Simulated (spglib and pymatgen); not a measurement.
Input:

```
CsNaGe2
1.0
    8.54395     0.00000     0.00000
    0.00000     9.72586     0.00000
   -4.85265     0.00000    12.42044
Cs Na Ge
8 8 16
Cartesian
  0.69697   9.53912   8.96880
  2.99434   0.18674   3.45164
  0.56802   4.67619   9.66186
  3.12329   5.04967   2.75858
  5.41996   1.98408   0.42726
 -1.72865   7.74178  11.99318
  0.69767   6.84701   5.78296
  2.99364   2.87885   6.63748
 -2.46646   0.97939   7.49822
  6.15776   8.74647   4.92222
  3.73144   5.84232  11.13244
 -0.04014   3.88354   1.28800
  6.58986   5.21209   3.90375
 -2.89855   4.51377   8.51670
 -0.47223   0.34916   2.30648
  4.16353   9.37670  10.11397
  6.26092   5.81801   0.73281
 -2.56962   3.90785  11.68764
 -0.14330   0.95508   5.47742
  3.83460   8.77078   6.94303
  1.54092   1.60379   0.13662
  2.15038   8.12207  12.28382
  4.57671   6.46672   6.07360
 -0.88540   3.25914   6.34685
  3.45161   6.70695   8.33660
  0.23969   3.01891   4.08384
 -2.18663   1.84402  10.29406
  5.87794   7.88184   2.12638
 -2.65879   7.56088   8.02112
  6.35010   2.16498   4.39932
  3.92378   2.69795  10.60954
 -0.23247   7.02791   1.81090
```

What is the symmetry of this crystal? Give space group, standard cell and sites.

Monoclinic, point group 2/m, Pearson symbol mP32; the primitive cell holds 32 atoms. Sites, in one of the equivalent choices of origin:

Space group P2₁/c (No. 14); a = 8.544 Å, b = 9.726 Å, c = 13.335 Å, α = γ = 90.00°, β = 111.34°

```csv
atom,site,symmetry,x,y,z
Cs,4e,1,0.5083,0.0192,0.2779
Cs,4e,1,0.6539,0.2040,0.0344
Na,4e,1,0.0542,0.3993,0.1037
Na,4e,1,0.0502,0.0359,0.1857
Ge,4e,1,0.2337,0.0982,0.4410
Ge,4e,1,0.1866,0.1649,0.0110
Ge,4e,1,0.2148,0.3104,0.3288
Ge,4e,1,0.0556,0.7226,0.1458
```

Structure: Materials Project mp-29566, relaxed with DFT. Worked out with spglib and pymatgen to 0.01 Å.
